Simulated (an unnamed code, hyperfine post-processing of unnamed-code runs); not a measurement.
# Fermi-contact shifts in CaCrF6, part 2 of 2

How far does Cr shift the 19F and 43Ca resonances of CaCrF6 at 320 K?

DFT, PBEsol+U, plane-wave PAW, default files, collinear spin, scalar-relativistic.

So far. Step 2 (All moments parallel): Spin density in the ab plane at fractional z = 0.226, with atoms of F within 0.2 Å of it.

## (3) One ion reversed at a time

Above the ordering point the moments are not free: their couplings set the Weiss constant, which scales every shift. Reversing one ion measures these couplings, and shows at once how much of each shift that ion sends.

The input, input.yaml:

```yaml
crystal:
  lattice:
    - [-5.336, 9.2422231, 0.0]
    - [-5.336, 0.0, 0.0]
    - [-2.668, 1.54037052, 4.71766667]
  atoms:
    - { symbol: Cr, position: [0.0, 0.0, 0.0], spin: -1.6 }
    - { symbol: Cr, position: [0.5, 0.0, 0.0], spin: 1.6 }
    - { symbol: Ca, position: [0.25, 0.5, 0.5] }
    - { symbol: Ca, position: [0.75, 0.5, 0.5] }
    - { symbol: F, position: [0.1691480993, 0.7833630037, 0.7742330324] }
    - { symbol: F, position: [0.6691480993, 0.7833630037, 0.7742330324] }
    - { symbol: F, position: [0.0520525815, 0.3383244807, 0.7741974139] }
    - { symbol: F, position: [0.5520525815, 0.3383244807, 0.7741974139] }
    - { symbol: F, position: [0.391672969, 0.1040769443, 0.7742751225] }
    - { symbol: F, position: [0.891672969, 0.1040769443, 0.7742751225] }
    - { symbol: F, position: [0.3308519007, 0.2166369963, 0.2257669676] }
    - { symbol: F, position: [0.8308519007, 0.2166369963, 0.2257669676] }
    - { symbol: F, position: [0.4479474185, 0.6616755193, 0.2258025861] }
    - { symbol: F, position: [0.9479474185, 0.6616755193, 0.2258025861] }
    - { symbol: F, position: [0.108327031, 0.8959230557, 0.2257248775] }
    - { symbol: F, position: [0.608327031, 0.8959230557, 0.2257248775] }
magnetization:
  spin_polarized: true
kpoints:
  mp_grid: { grid: [3, 5, 5] }
scf:
  lower_state_search: "off"
  occupations: { method: fermi_dirac, width: 0.02 }
hamiltonian:
  xc: pbesol
  hubbard: [{ species: Cr, l: d, u_eff: 3.7 }]
output:
  efg:
    contact_densities: true
    quadrupole_moments_barn: { Cr: -0.15, Ca: -0.0408 }
  forces: false
```

Command:

```
dft run input.yaml --threads 4 --pin off --max-ram 8192MiB --backend cpu --events-out ev --progress --plain --runs-dir out
```

The program printed:

```text
[a pick of lines, long numbers rounded; other set-up, energy and force rows are left out]
[...]
atom   1  Cr V_zz =   +11.293403   η = 0.0030   by run symmetry: allowed   C_q = -40.9610 MHz
[...]
atom   2  Cr V_zz =   +11.293403   η = 0.0030   by run symmetry: allowed   C_q = -40.9610 MHz
[...]
atom   3  Ca V_zz =    -0.183577   η = 0.0262   by run symmetry: allowed   C_q = +0.1811 MHz
[...]
atom   4  Ca V_zz =    -0.183577   η = 0.0262   by run symmetry: allowed   C_q = +0.1811 MHz
[...]
atom   5  F  V_zz =   +10.787180   η = 0.2642   by run symmetry: allowed
[...]
atom   6  F  V_zz =   +10.787180   η = 0.2642   by run symmetry: allowed
[...]
atom   7  F  V_zz =   +10.787291   η = 0.2642   by run symmetry: allowed
[...]
atom   8  F  V_zz =   +10.787291   η = 0.2642   by run symmetry: allowed
[...]
atom   9  F  V_zz =   +10.783902   η = 0.2651   by run symmetry: allowed
[...]
atom  10  F  V_zz =   +10.783902   η = 0.2651   by run symmetry: allowed
[...]
atom  11  F  V_zz =   +10.787180   η = 0.2642   by run symmetry: allowed
[...]
atom  12  F  V_zz =   +10.787180   η = 0.2642   by run symmetry: allowed
[...]
atom  13  F  V_zz =   +10.787291   η = 0.2642   by run symmetry: allowed
[...]
atom  14  F  V_zz =   +10.787291   η = 0.2642   by run symmetry: allowed
[...]
atom  15  F  V_zz =   +10.783902   η = 0.2651   by run symmetry: allowed
[...]
atom  16  F  V_zz =   +10.783902   η = 0.2651   by run symmetry: allowed
[...]
Occupation matrices written to <dir>
```

It took 24 s on 4 threads of Arm Neoverse V2, shared host; peak memory 1.5 GiB; 93 s of CPU time.

The parallel state has -19900.3040 eV at zero smearing. Each flip reverses one ion with all its periodic images. It gives an energy and, by half the change of the contact field, the share of that set of ions in each shift at 320 K (ppm; atoms of one site can get unlike shares):

```
atom reversed  energy (eV)  change (meV)                     F   Ca
          Cr1  -19900.3032           0.8  -430 to 16, 6 values  146
```

In mean-field theory Θ = ΔE (S + 1) / (6 S k_B): Θ = 3 K. Couplings between an ion and its own images are missing, and in this cell images lie no farther than 1.2 times the shortest distance between magnetic ions, so couplings that may matter are lost and this Θ is not relied on. Θ = 0 is used for the shifts.

## (4) Cost against result

Spin transfer to the ligands hangs on how far the functional delocalises the open shell, so other levels show how much the fields depend on it.

Contact fields (T) with all moments parallel; times on 4 threads of Arm Neoverse V2, shared host.

```csv
level,moment (μB),time,F,Ca
PBEsol +U Cr 3.7 eV,4.00,44 s,-0.148,0.104
PBEsol +U Cr 4.5 eV,4.00,31 s,-0.193,0.0641
PBEsol (gap closed),4.00,38 s,-0.0259,0.0107
```

## (5) From fields to shifts

The shift is δ = B · g μB (S + 1) / (3 k_B (T − Θ)) with g = 2; at 320 K and Θ = 0 K one tesla gives 2799 ppm. The anisotropy is a sum over point dipoles on the Cr ions, scaled alike; on atoms bound to Cr, spin in their own p shell adds an anisotropy that this leaves out.

| site | nucleus | δ_iso (ppm) | reduced anisotropy (ppm) | asymmetry |
| --- | --- | --- | --- | --- |
| F | 19F | -415 | 1660 | 0.03 |
| Ca | 43Ca | 292 | 41 | 0.00 |

The reduced anisotropy is δ_zz − δ_iso, with zz the principal value farthest from δ_iso. The Weiss constant adds its own doubt: exchange couplings from semilocal functionals with a U can miss even their sign, and a Θ lower by 100 K would lower every shift by 24 %.

19F MAS at 2.35 T (94.2 MHz), 40 kHz, 320 K; contact and dipolar shift alone, no orbital or quadrupolar part; lines under 1.5 % of the strongest are left out. Lines of the NMR spectrum (strongest = 100):

```
position (ppm)     label  intensity
       -1688.7      F -3        5.8
       -1264.0      F -2         41
        -839.3      F -1        100
        -414.6  F centre         48
          10.1      F +1         20
         434.8      F +2         45
         859.5      F +3         18
        1284.2      F +4        7.5
        1708.9      F +5        1.7
```

## (6) A run that failed

One trial run was spoilt on purpose (a cutoff in the wrong unit).

input.yaml: that of step 3 with these lines changed.

```diff
@@ -6,4 +6,4 @@
   atoms:
-    - { symbol: Cr, position: [0.0, 0.0, 0.0], spin: -1.6 }
-    - { symbol: Cr, position: [0.5, 0.0, 0.0], spin: 1.6 }
+    - { symbol: Cr, position: [0.0, 0.0, 0.0], spin: 2.0 }
+    - { symbol: Cr, position: [0.5, 0.0, 0.0], spin: 2.0 }
     - { symbol: Ca, position: [0.25, 0.5, 0.5] }
@@ -29,2 +29,3 @@
   occupations: { method: fermi_dirac, width: 0.02 }
+  max_iter: 80
 hamiltonian:
@@ -36,2 +37,4 @@
     quadrupole_moments_barn: { Cr: -0.15, Ca: -0.0408 }
-  forces: false
+  forces: true
+basis:
+  ecutwfc: "400 K"
```

The program printed:

```text
Error: inconsistent input (basis.ecutwfc, kpoints): the smallest per-k basis holds n_pw = 0 plane waves (k-point 1, counted from 0 among those solved) but the deck needs at least 68 band(s) per channel, and no run solves more bands than the smallest per-k basis has plane waves; raise basis.ecutwfc until the smallest per-k basis, which caps the automatic band count, holds at least 68 plane waves
```

It took 0.11 s on 4 threads; peak memory 0.084 GiB.

The program refused it. It gives no fields.

## (7) Summary of results

```json
{
 "spin of Cr": "1.00",
 "Weiss constant, mean field (rough, not used)": "3 K",
 "19F contact shift at 320 K, Θ = 0 K": "-415 ppm",
 "43Ca contact shift at 320 K, Θ = 0 K": "292 ppm"
}
```

What this shows: At 320 K the Cr moments shift 19F on F by -415 ppm and 43Ca on Ca by 292 ppm, scaled with a pure Curie law. No measured Weiss constant is at hand, and the one from single flips is too rough to scale with, so the shifts are given for a pure Curie law; each 30 K of Θ would move them by about 9 %. Over the levels shown that keep the moment and carry no mark, the field at F runs from -0.193 T (PBEsol +U Cr 4.5 eV) to -0.148 T (PBEsol +U Cr 3.7 eV). 1 further run of this session (trial settings, or flips that did not finish) is not shown. All this holds only well above the ordering temperature and the strongest exchange, neither of which is computed. The orbital (chemical) shift and the pseudocontact shift from g anisotropy are not included. For anions bound to the magnetic ion the point-dipole anisotropy lacks the spin in their own p orbitals, and their lines are broad and relax fast. On F total and valence fields differ by over a quarter of the total (by up to 0.48 times the total); that core part hangs on the functional and on the program's treatment of the cores, and where it exceeds the total neither size nor sign of the shift is settled. The dipole sum is for a spherical crystallite; bulk susceptibility, which broadens real lines, and quadrupolar couplings are left out.

[Logs are printed without paths, hosts, clocks, repeated set-up lines and the standing remarks that a program may print on its own settings, such as how far it seeks lower states.]

[Hosts, paths, dates, database ids (printed as entryN), source tags and the programs' standing remarks are cut or masked in the printed files.]
